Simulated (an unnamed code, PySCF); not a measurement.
Ga(F)2(Me)(OH2) (CH5F2GaO), SMILES O.[CH3][Ga]([F])[F] (of its parts, which are bonded in the computed structure), neutral, multiplicity 1. Atoms are numbered in the order given.

```xyz
10

Ga     0.0985    -0.1490    -0.1302
F      0.6211     1.4998    -0.5699
F      1.0428    -0.7072     1.2776
C     -0.7735    -1.3629    -1.3811
H     -1.5227    -0.8204    -1.9755
H     -1.2640    -2.1815    -0.8350
H     -0.0248    -1.7923    -2.0633
O     -1.1970     0.7781     1.2732
H     -0.9390     1.7025     1.1008
H     -0.7146     0.5285     2.0830
```
Charge 0, spin multiplicity 1.

Geometry optimised at B3LYP-D3(BJ)/def2-SVP. The structure was generated by enumeration; whether it is a known compound was not checked.

Two levels are set side by side: PBE-D3(BJ)/def2-SVP (unnamed code) and B3LYP-D3(BJ)/def2-SVP (unnamed code). Each level has its own optimised geometry; the coordinates shown are those of the second. Frequencies come from the Hessian of PySCF at each geometry. Differences are taken from unrounded values.

```json
[
 {"quantity": "mean bond length (Å)", "B3LYP-D3(BJ)": "1.432"},
 {"quantity": "bond Ga1–F2 (Å)", "B3LYP-D3(BJ)": "1.785"},
 {"quantity": "bond Ga1–F3 (Å)", "B3LYP-D3(BJ)": "1.785"},
 {"quantity": "bond Ga1–C4 (Å)", "B3LYP-D3(BJ)": "1.949"},
 {"quantity": "bond Ga1–O8 (Å)", "B3LYP-D3(BJ)": "2.123"},
 {"quantity": "bond C4–H5 (Å)", "B3LYP-D3(BJ)": "1.100"},
 {"quantity": "bond C4–H6 (Å)", "B3LYP-D3(BJ)": "1.100"},
 {"quantity": "bond C4–H7 (Å)", "B3LYP-D3(BJ)": "1.100"},
 {"quantity": "bond O8–H9 (Å)", "B3LYP-D3(BJ)": "0.975"},
 {"quantity": "bond O8–H10 (Å)", "B3LYP-D3(BJ)": "0.975"},
 {"quantity": "highest harmonic wavenumber (cm⁻¹)", "B3LYP-D3(BJ)": "3778"},
 {"quantity": "mean harmonic wavenumber (cm⁻¹)", "B3LYP-D3(BJ)": "1197"},
 {"quantity": "zero-point energy (kcal/mol)", "B3LYP-D3(BJ)": "41.07"}
]
```

Q: What does PBE-D3(BJ) give, and how far is it from B3LYP-D3(BJ)? (An estimate is asked for; the answer gives what the named calculation found.)

A: 
```csv
quantity,PBE-D3(BJ),PBE-D3(BJ) minus B3LYP-D3(BJ)
mean bond length (Å),1.442,0.010
bond Ga1–F2 (Å),1.801,0.016
bond Ga1–F3 (Å),1.801,0.016
bond Ga1–C4 (Å),1.949,0.000
bond Ga1–O8 (Å),2.138,0.015
bond C4–H5 (Å),1.106,0.007
bond C4–H6 (Å),1.106,0.007
bond C4–H7 (Å),1.107,0.007
bond O8–H9 (Å),0.986,0.011
bond O8–H10 (Å),0.986,0.011
highest harmonic wavenumber (cm⁻¹),3623,-154
mean harmonic wavenumber (cm⁻¹),1168,-30
zero-point energy (kcal/mol),40.06,-1.02
```

Exact exchange shortens and stiffens bonds; PBE has none. Differences between two approximate levels are no errors against the true value.
